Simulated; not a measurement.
DFT, LDA, plane waves, the program's default PAW files: Li2AgSn2, supercell, atoms displaced (from the phase in space group 141, mp-1080714) (Li4Ag2Sn4), 10 atoms. Basis and mesh were picked for this test and aren't claimed converged.

```json
{
  "cell": "10.55, 10.55, 10.55 Å; 155, 155, 35.7°",
  "distance_to_the_nearest_atom": "2.69 to 2.79 Å",
  "task": "single point",
  "k mesh": "6×6×6",
  "hamiltonian.xc": "lda",
  "kind_of_files": "paw",
  "scf.occupations.method": "fermi_dirac",
  "scf.occupations.width": "0.2 eV",
  "scf.initial_density.chi_scale": "0.1",
  "output.forces": "true",
  "binding of workers (--pin)": "off",
  "k-point pools (--kpoint-pools)": "1",
  "memory maximum (--max-ram)": "8GiB",
  "accuracy": "medium (default)",
  "basis.precision": "auto (default)",
  "basis.xc_grid": "1 (default)",
  "scf.eigensolver.kind": "auto (default)",
  "scf.convergence.dr2_threshold": "2.09697e-07 (default)",
  "scf.lower_state_search": "light (default)",
  "k-points after symmetry": "112",
  "bands_at_the_start": "66",
  "electrons": "106",
  "plane waves at Γ": "4121",
  "cutoff (eV)": "420",
  "FFT grid": "32×32×72",
  "symmetry_operations": "1"
}
```

Settings of this run: scf.mixing.algorithm = anderson, scf.mixing.preconditioner = auto, scf.mixing.ndim = 1, scf.algorithm = auto; 4 threads.

```
iteration  dr2 (eV)     Hψ
---------  --------  -----
1            8.18e0  31514
2           7.06e-1  15836
3           3.37e-1   8515
4           1.72e-1   7392
5           9.41e-2   7392
6           5.46e-2   7392
7           3.31e-2   7392
8           2.06e-2   7392
9           1.31e-2   7392
10          8.41e-3   7444
11          5.47e-3   7402
12          3.58e-3   7402
13          2.36e-3   7452
14          1.56e-3   7412
…                 …      …
19          2.04e-4   7402
20          1.36e-4   7392
21          9.13e-5   7402
22          6.12e-5   7392
23          4.10e-5   7392
24          2.75e-5   7392
25          1.84e-5   7392
26          1.24e-5   7392
…                 …      …
30          2.52e-6   7392
31          1.69e-6   7392
32          1.14e-6   7392
33          7.65e-7   7392
34          5.14e-7   7392
35          3.46e-7   7392
36          2.32e-7   7392
37          1.56e-7  16139
```

It converged after 37 SCF iterations (all cycles of the run, searches included).

Q: Which change of one setting makes this cycle converge in far fewer steps?

A: Several could match; the one computed here: scf.mixing.ndim = not set (11 SCF iterations (all cycles of the run, searches included)) or scf.mixing.ndim = 16 (11 SCF iterations (all cycles of the run, searches included)) or scf.mixing.ndim = 4 (13 SCF iterations (all cycles of the run, searches included)), all else kept. With more settings changed, the fewest of all runs of this system: scf.mixing.algorithm = auto (default), scf.mixing.preconditioner = ldos, scf.mixing.ndim = not set (8). The first change moves the result by: energy under 0.001 meV/atom, forces (largest component) 0.096 meV/Å. Counts are of single runs.

Keys are those of the program.
